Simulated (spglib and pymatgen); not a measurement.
## Sc7(CCl5)2: a form to analyse

Space group C2/m (No. 12); a = 18.8131 Å, b = 3.5088 Å, c = 11.9246 Å, α = γ = 90.00°, β = 100.05°

| atom | site | symmetry | x | y | z |
|---|---|---|---|---|---|
| Sc | 4i | m | 0.1816 | 0.0000 | 0.5068 |
| Sc | 4i | m | 0.1995 | 0.5000 | 0.2782 |
| Sc | 4i | m | 0.3437 | 0.0000 | 0.2694 |
| Sc | 2a | 2/m | 0.0000 | 0.0000 | 0.0000 |
| C | 4i | m | 0.2606 | 0.0000 | 0.3751 |
| Cl | 4i | m | 0.4520 | 0.0000 | 0.1208 |
| Cl | 4i | m | 0.2854 | 0.5000 | 0.1280 |
| Cl | 4i | m | 0.1219 | 0.0000 | 0.1340 |
| Cl | 4i | m | 0.0739 | 0.0000 | 0.6265 |
| Cl | 4i | m | 0.0963 | 0.5000 | 0.3850 |

**Question.** List the spots of the zero-order Laue zone for the beam along [210].

**Answer.** one of each Friedel pair, out to 0.68 1/Å (kinematic intensities, thin crystal, no double diffraction; above 0.5 % of the strongest):

```json
[
 {"hkl": "001", "g (1/Å)": "0.085", "d (Å)": "11.742", "I (%)": "18"},
 {"hkl": "002", "g (1/Å)": "0.170", "d (Å)": "5.871", "I (%)": "4.7"},
 {"hkl": "004", "g (1/Å)": "0.341", "d (Å)": "2.935", "I (%)": "17"},
 {"hkl": "005", "g (1/Å)": "0.426", "d (Å)": "2.348", "I (%)": "22"},
 {"hkl": "007", "g (1/Å)": "0.596", "d (Å)": "1.677", "I (%)": "12"},
 {"hkl": "008", "g (1/Å)": "0.681", "d (Å)": "1.468", "I (%)": "100"}
]
```

Coordinates from mp-29315 of the Materials Project (computed, not measured). Analysis: spglib and pymatgen, 0.01 Å.
